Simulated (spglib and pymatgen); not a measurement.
A powder of Ti₅Ga₃ is hexagonal.

Simulated powder pattern, Fe Kα, λ = 1.93735 Å (kinematic, ideal powder, no thermal factors, no anomalous dispersion; the 18 strongest lines at most, above 1 %, up to 2θ = 90°):

```tsv
2θ (°)	I/Imax (%)
16.98	13
29.63	5.0
36.63	18
42.87	26
45.98	23
46.42	6.2
51.09	100
52.58	40
52.98	65
56.04	13
64.32	7.1
65.78	12
68.49	20
77.88	11
83.97	5.1
84.61	23
85.14	3.3
87.96	4.2
```

### Question
Assign Miller indices and find the cell.

### Answer
Centring P, a = b = 7.5768 Å, c = 5.3015 Å, α = β = 90.00°, γ = 120.00°. Lines: 16.98° (1 0 -1 0), 29.63° (1 1 -2 0), 36.63° (1 1 -2 1), 42.87° (0002), 45.98° (2 1 -3 0), 46.42° (1 0 -1 2), 51.09° (2 1 -3 1), 52.58° (3 0 -3 0), 52.98° (1 1 -2 2), 56.04° (2 0 -2 2), 64.32° (3 1 -4 0), 65.78° (2 2 -4 1), 68.49° (3 1 -4 1), 77.88° (2 2 -4 2), 83.97° (3 2 -5 1), 84.61° (2 1 -3 3), 85.14° (4 1 -5 0), 87.96° (4 0 -4 2). The structure behind the pattern has space group P6₃/mcm (No. 193); the lines alone need not fix it.

Coordinates from mp-30674 of the Materials Project (computed, not measured). By spglib and pymatgen, symprec 0.01 Å.
